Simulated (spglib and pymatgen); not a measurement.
## KHCO3 structure problem

Space group P2₁/c (No. 14); a = 3.652 Å, b = 5.607 Å, c = 15.002 Å, α = γ = 90.00°, β = 103.74°

| atom | site | symmetry | x | y | z |
|---|---|---|---|---|---|
| K | 4e | 1 | 0.2925 | 0.0253 | 0.1659 |
| H | 4e | 1 | 0.4555 | 0.1914 | 0.4855 |
| C | 4e | 1 | 0.1473 | 0.0157 | 0.3809 |
| O | 4e | 1 | 0.0961 | 0.5325 | 0.1936 |
| O | 4e | 1 | 0.7202 | 0.3209 | 0.0810 |
| O | 4e | 1 | 0.2766 | 0.2231 | 0.4231 |

Task: Compute the powder pattern for Cu Kα radiation (λ = 1.54184 Å).

Result: Simulated powder pattern, Cu Kα, λ = 1.54184 Å (kinematic, ideal powder, no thermal factors, no anomalous dispersion; the 30 strongest lines at most, above 1 %, up to 2θ = 90°):

```tsv
2θ (°)	d (Å)	I/Imax (%)	hkl
12.15	7.286	23	(002)
24.24	3.671	26	(013)
24.43	3.643	61	(004)
29.18	3.060	22	(-1 1 1)
30.72	2.911	100	(-1 0 4)
31.65	2.827	79	(111)
31.77	2.816	82	(-1 1 3)
31.93	2.803	23	(020)
32.53	2.753	7.1	(021)
34.27	2.616	56	(022)
34.69	2.586	9.8	(015)
38.52	2.337	38	(-1 1 5)
39.43	2.285	51	(104)
41.08	2.197	40	(-1 2 2)
44.76	2.025	31	(122)
46.53	1.952	12	(017)
49.67	1.836	37	(026)
50.08	1.822	7.9	(008)
50.60	1.804	13	(-1 0 8)
51.52	1.774	13	(200)
51.68	1.769	7.7	(-2 0 4)
53.08	1.725	8.8	(-2 1 1)+(116)
53.16	1.723	15	(-2 1 3)
59.41	1.556	9.4	(019)
61.32	1.512	11	(-1 3 5)
62.42	1.488	12	(-2 1 7)
66.11	1.413	7.0	(222)
70.88	1.330	7.0	(-2 1 9)
82.04	1.175	7.2	(226)
85.10	1.140	8.8	(1 2 10)
```

Coordinates from mp-634431 of the Materials Project (computed, not measured). (spglib and pymatgen; tolerance 0.01 Å.)
